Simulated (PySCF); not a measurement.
Isomers of C3H4O. Gas-phase values, no solvent. One relaxed conformer stands for each flexible species; it need not be the lowest. Strings in code marks are SMILES.

All values below come from PySCF with B3LYP-D3(BJ)/def2-TZVP // M06-2X/def2-TZVP. B3LYP has the VWN-RPA correlation part, as in Gaussian. Delta-SCF ions had no search for a lower state. 

A: `C1(=C)CO1`
B: `OC1C=C1` (H–O–C–C torsion 97°)
C: `C#COC`
D: `CC=C=O`
E: `[C@@H]12C[C@@H]1O2`
F: `C=CC=O` (C–C–C–O torsion 180°)

Q: Which member has the lowest vertical ionisation energy (Delta-SCF)?

A: D (9.02 eV); next is E (9.15 eV).
